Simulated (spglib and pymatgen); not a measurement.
Simulated powder pattern, Fe Kα, λ = 1.93735 Å (kinematic, ideal powder, no thermal factors, no anomalous dispersion; the 14 strongest lines at most, above 1 %, up to 2θ = 90°):

```
2θ (°)  I/Imax (%)
------  ----------
13.03           41
40.02          100
41.68           31
42.74           38
44.41           21
44.52           55
50.74           29
50.89           45
52.31           17
53.38           21
62.74           16
68.57           20
74.71           19
82.58           15
```

Task: Pick the candidate that matches the pattern.
A. SmIn2Ir, Cmcm (No. 63), a = 4.3409 Å, b = 10.3129 Å, c = 8.0203 Å, α = β = γ = 90.00°
B. NdIn2Ir, Cmcm (No. 63), a = 4.3774 Å, b = 10.4202 Å, c = 8.0194 Å, α = β = γ = 90.00°
C. EuSn2Ir, Cmcm (No. 63), a = 4.3838 Å, b = 11.2563 Å, c = 7.5618 Å, α = β = γ = 90.00°
D. EuIn4Ir, Cmcm (No. 63), a = 4.5095 Å, b = 17.0782 Å, c = 7.4437 Å, α = β = γ = 90.00°

Result: D, EuIn4Ir, Cmcm (No. 63), a = 4.5095 Å, b = 17.0782 Å, c = 7.4437 Å, α = β = γ = 90.00°

Other candidates: SmIn2Ir, DFT-relaxed, Materials Project mp-21853; EuSn2Ir, DFT-relaxed, Materials Project mp-22742; NdIn2Ir, DFT-relaxed, Materials Project mp-20914.

Coordinates from mp-1095333 of the Materials Project (computed, not measured). Worked out with spglib and pymatgen to 0.01 Å.
